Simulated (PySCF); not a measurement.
Gas-phase reaction: Si₂H₆ + 2 CH + 2 CH₄ ⇌ 2 (CH₃)₂SiH₂

Method: PySCF energies plus ideal-gas RRHO corrections (1 bar). † marks an energy on the PBE0/def2-TZVP geometry and frequencies; other levels use their own. 6-31G* has spherical d functions here. Open shells (unrestricted): CH (multiplicity 2); the rest are closed-shell singlets. Spin-orbit splitting is ignored; it lowers the true energy and changes the entropy of CH. B3LYP is the form with VWN-RPA correlation. Warning, spin contamination: CH (B3LYP/def2-TZVP†, BLYP/def2-TZVP†, PBE/def2-TZVP†, PBE0/def2-QZVP†, LDA/def2-TZVP†, ωB97M-V/def2-TZVP†, ωB97X-V/def2-TZVP†).

| level | ΔH°(298 K), kJ |
|---|---|
| B3LYP/6-31G* | ? |
| B3LYP/def2-TZVP† | -1245 |
| BLYP/def2-TZVP† | ? |
| PBE/def2-TZVP† | -1327 |
| PBE0/def2-QZVP† | ? |
| LDA/def2-TZVP† | -1529 |
| ωB97M-V/def2-TZVP† | ? |
| ωB97X-V/def2-TZVP† | -1299 |

Problem. Complete the blanks.

Solution. 
- B3LYP/6-31G*, ΔH°(298 K), kJ: -1253
- BLYP/def2-TZVP†, ΔH°(298 K), kJ: -1219
- PBE0/def2-QZVP†, ΔH°(298 K), kJ: -1323
- ωB97M-V/def2-TZVP†, ΔH°(298 K), kJ: -1307
